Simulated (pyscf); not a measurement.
Optimised with ωB97X-D3(BJ)/def2-SVP in PySCF. Correlated levels are frozen-core, on RHF or UHF. ΔMP2 is the change of the MP2 total energy from the triple- to the quadruple-zeta basis.

SMILES: [PH]=[InH]
```xyz
4

P      0.2979    -0.7485     0.6519
In    -1.7792     0.0489     0.1223
H      0.0977    -1.6815    -0.4245
H     -3.3232     0.6637    -0.2470
```
Charge 0, spin multiplicity 1.

Question: What are the homolytic bond dissociation enthalpies (298 K) of `[PH]=[InH]` at CCSD(T)/def2-TZVPP + ΔMP2(QZVPP), weakest first?

Answer: H–In to [HP=In]• + H•: 56.2 kcal/mol; H–P to •P=InH + H•: 80.8 kcal/mol. Ring and multiple bonds, and those that leave no two simple radicals, are not listed. The radicals are drawn with the spin at the cut bond; how far it spreads was not checked. HP=InH lies 28.6 kcal/mol over its isomer H₂P–In [singlet], and others may lie lower still (electronic energy, ωB97M-D3(BJ)). •P=InH lies 26.4 kcal/mol over its isomer [HP=In]•, and others may lie lower still (electronic energy, ωB97M-D3(BJ)). The CCSD(T) − MP2 part came from the unnamed code, without density fitting, on the same reference. The frozen core leaves the outer d or s,p core shells of the metals and heavy elements correlated in the MP2 and CC values, and def2-TZVPP describes them poorly, which can shift differences by a few kcal/mol. The term symbol of open-shell •P=InH was not checked; spin-orbit terms are left out. Elements past Kr carry the def2 core potentials, without spin-orbit coupling.
